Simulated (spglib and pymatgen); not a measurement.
```cif
data_Cd16La64Pd16
_chemical_formula_sum 'La64 Cd16 Pd16'
_space_group_name_H-M_alt 'F-43m'
_space_group_IT_number 216
_space_group_name_Hall 'F -4 2 3'
_cell_length_a 14.41020
_cell_length_b 14.41020
_cell_length_c 14.41020
_cell_angle_alpha 90.000
_cell_angle_beta 90.000
_cell_angle_gamma 90.000
loop_
_atom_site_label
_atom_site_type_symbol
_atom_site_symmetry_multiplicity
_atom_site_Wyckoff_symbol
_atom_site_fract_x
_atom_site_fract_y
_atom_site_fract_z
_atom_site_occupancy
La1 La 16 e 0.10053 0.10053 0.10053 1
La2 La 24 g 0.25000 0.25000 0.55589 1
La3 La 24 f 0.00000 0.00000 0.31374 1
Cd1 Cd 16 e 0.32883 0.32883 0.32883 1
Pd1 Pd 16 e 0.89321 0.89321 0.89321 1
```

Task: Do the factor-group analysis of the Γ-point phonons.

Result: Point group -43m, 24 atoms in the primitive cell, 72 modes. Γ = 5A1 + 5E + 7T1 + 12T2. Acoustic: T2. IR active: 11T2. Raman active: 5A1 + 5E + 11T2. Silent: 7T1. (Labels as in phonopy's character tables, standard setting.)

Structure: Materials Project mp-1211438, relaxed with DFT. Worked out with spglib and pymatgen to 0.01 Å.
